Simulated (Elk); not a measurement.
**What a tighter setting buys: ngridk, AlAs (F-43m, 2 atoms in the cell)**

```
AlAs
1.0
    0.00000     2.78767     2.78767
    2.78767     0.00000     2.78767
    2.78767     2.78767     0.00000
Al As
1 1
Direct
  0.00000   0.00000   0.00000
  0.75000   0.75000   0.75000
```

Computed with Elk 10.2.4 with PBEsol, all-electron FP-LAPW, Elk's shipped species files, APW+lo basis with extra local orbitals.

Base settings: xctype = 22; rgkmax = 7.5; stype = 0; swidth = 0.0001 Ha; ngridk = 6 6 6; vkloff = 0.5 0.5 0.5; gmaxvr = 14 1/bohr; nxlo = 2; lorbcnd = true; rmtscf = 0.93.

Misses are taken against the tightest run, 7 7 7, which need not be fully converged itself. The energy is the total energy (no entropy term) per atom.

Core times come from one kind of shared machine and are given to one figure; runs under 30 s give none.

The starting cell comes from a database of computed structures (which also holds hypothetical and non-ambient phases and stackings), without a prior relaxation at this level. Its lattice was rescaled by a random factor within 2.5 % of one. Values depend on the basis (sphere radii, cutoffs, local orbitals), which need not be converged.

The runs (ngridk): 1 1 1 | 2 2 2 | 3 3 3 | 4 4 4 | 5 5 5 | 6 6 6 | 7 7 7.

Q: Which is the coarsest setting among those run that, with all tighter ones, holds the energy within 10 meV/atom of the reference, and what does it save?

A: 3 3 3, off by 6.1 meV/atom; it ran in under 30 s, against roughly 70 s for the reference.

Q: Which is the coarsest setting among those run that, with all tighter ones, holds the energy within 2 meV/atom of the reference, and what does it save?

A: 4 4 4, off by 0.68 meV/atom; it ran in under 30 s, against roughly 70 s for the reference.

```csv
ngridk,energy less reference (meV/atom),core time / reference (rough)
1 1 1,1080.74,–
2 2 2,59.23,–
3 3 3,6.06,–
4 4 4,0.68,–
5 5 5,0.17,0.5
6 6 6,-0.02,0.6
7 7 7,0.00,1
```
